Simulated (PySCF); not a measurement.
Gas-phase reaction: 3 H₃SiOH + 4 Si → 4 SiH₃ + Si₃O₃

Computed with PySCF (xtb for GFN2) and rigid-rotor harmonic-oscillator thermochemistry at 1 bar. † marks an energy on the PBE0/def2-TZVP geometry and frequencies; other levels use their own. MP2 freezes the core. 6-31G* has spherical d functions here. Open shells (unrestricted): Si (multiplicity 3), SiH₃ (multiplicity 2); the rest are closed-shell singlets. GFN2 has no spin-polarisation term. Spin-orbit splitting is ignored; it lowers the true energy and changes the entropy of Si. B3LYP is the form with VWN-RPA correlation. H₃SiOH, Si₃O₃: computed as isolated molecules; such fragments, hydroxides, amides, oligomers or adducts are transient or little studied in the gas. MP2 isn't extrapolated to the basis-set limit.

```csv
level,"ΔH°(298 K), kJ"
B3LYP/def2-TZVP†,…
BLYP/def2-TZVP†,-956
GFN2-xTB,-1108
HF/6-31G*,-680
M06-2X/def2-TZVP†,…
MP2/def2-TZVPP†,…
PBE/def2-SVP,-981
PBE0/def2-SVP†,-928
PBE0/def2-TZVP,…
r2SCAN/def2-TZVP†,-993
```

Problem. Complete the blanks.

Solution. 
- B3LYP/def2-TZVP†, ΔH°(298 K), kJ: -947
- M06-2X/def2-TZVP†, ΔH°(298 K), kJ: -1009
- MP2/def2-TZVPP†, ΔH°(298 K), kJ: -914
- PBE0/def2-TZVP, ΔH°(298 K), kJ: -947
